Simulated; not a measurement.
An unreduced description of a crystal follows.

```yaml
crystal:
  lattice:
    - [1.55335, -2.75625, -0.84767]
    - [4.07798, 2.08913, 0.67994]
    - [3.57659, -2.40060, 1.70347]
  atoms:
    - { symbol: Mg, position: [0.02184, 0.32948, 0.61901] }
    - { symbol: S, position: [0.52184, 0.82948, 0.61901] }
```

Problem. Determine the space group and list the independent atoms.

Solution. Cubic, point group m-3m, Pearson symbol cP2, CsCl type structure; the primitive cell holds 2 atoms. Sites, in one of the equivalent choices of origin:

Space group Pm-3m (No. 221); a = 3.275 Å, b = 3.275 Å, c = 3.275 Å, α = 90.00°, β = 90.00°, γ = 90.00°

```csv
atom,site,symmetry,x,y,z
Mg,1a,m-3m,0.0000,0.0000,0.0000
S,1b,m-3m,0.5000,0.5000,0.5000
```

Cell and atoms are relaxed ones (PBE, not spin-polarised, no dispersion term). This is a model phase: the elements were set into a structure type, and it need not exist. By spglib and pymatgen, symprec 0.01 Å.
